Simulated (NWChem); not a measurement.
```json
[
 {"": "A", "SMILES": "[F][In]([SiH3])[SiH3]", "formula": "InSi2H6F", "geometry optimised at": "PBE0/def2-SVP"},
 {"": "B", "SMILES": "Cl[Se]I", "formula": "SeICl", "geometry optimised at": "PBE0/def2-SVP"},
 {"": "C", "SMILES": "[CH3][Mg][S]C", "formula": "C2H6MgS", "geometry optimised at": "PBE0/def2-SVP"},
 {"": "D", "SMILES": "[F][SnH2][OH]", "formula": "SnH3OF", "geometry optimised at": "PBE0/def2-SVP"}
]
```

Q: Rank by dipole moment, lowest first, as NWChem gives it at PW91/def2-SVP; def2 core potentials past Kr. Flexible species stand in one conformer each, which need not be the lowest.

A: B (0.86 D), C (1.60 D), D (2.12 D), A (2.63 D)
